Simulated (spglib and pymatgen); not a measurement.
**LiYb(WO4)2 in P2/c**

Space group P2/c (No. 13); a = 5.3623 Å, b = 5.8807 Å, c = 10.7136 Å, α = γ = 90.00°, β = 111.95°

| atom | site | symmetry | x | y | z |
|---|---|---|---|---|---|
| Li | 2f | 2 | 0.5000 | 0.4008 | 0.2500 |
| Yb | 2e | 2 | 0.0000 | 0.6944 | 0.2500 |
| W | 4g | 1 | 0.7340 | 0.1804 | 0.0060 |
| O | 4g | 1 | 0.6401 | 0.1154 | 0.5952 |
| O | 4g | 1 | 0.1091 | 0.0699 | 0.0993 |
| O | 4g | 1 | 0.2378 | 0.6169 | 0.1159 |
| O | 4g | 1 | 0.2662 | 0.3664 | 0.3603 |

Question: Generate every atomic position in the conventional cell.

Answer: 24 atoms, in fractional coordinates:

| atom | x | y | z |
|---|---|---|---|
| Li | 0.5000 | 0.4008 | 0.2500 |
| Li | 0.5000 | 0.5992 | 0.7500 |
| Yb | 0.0000 | 0.3056 | 0.7500 |
| Yb | 0.0000 | 0.6944 | 0.2500 |
| W | 0.2660 | 0.1804 | 0.4940 |
| W | 0.2660 | 0.8196 | 0.9940 |
| W | 0.7340 | 0.1804 | 0.0060 |
| W | 0.7340 | 0.8196 | 0.5060 |
| O | 0.3599 | 0.1154 | 0.9048 |
| O | 0.3599 | 0.8846 | 0.4048 |
| O | 0.6401 | 0.1154 | 0.5952 |
| O | 0.6401 | 0.8846 | 0.0952 |
| O | 0.1091 | 0.0699 | 0.0993 |
| O | 0.1091 | 0.9301 | 0.5993 |
| O | 0.8909 | 0.0699 | 0.4007 |
| O | 0.8909 | 0.9301 | 0.9007 |
| O | 0.2378 | 0.3831 | 0.6159 |
| O | 0.2378 | 0.6169 | 0.1159 |
| O | 0.7622 | 0.3831 | 0.8841 |
| O | 0.7622 | 0.6169 | 0.3841 |
| O | 0.2662 | 0.3664 | 0.3603 |
| O | 0.2662 | 0.6336 | 0.8603 |
| O | 0.7338 | 0.3664 | 0.1397 |
| O | 0.7338 | 0.6336 | 0.6397 |

The structure is the DFT-relaxed one (GGA, GGA+U or r2SCAN) of Materials Project entry mp-19104. By spglib and pymatgen, symprec 0.01 Å.
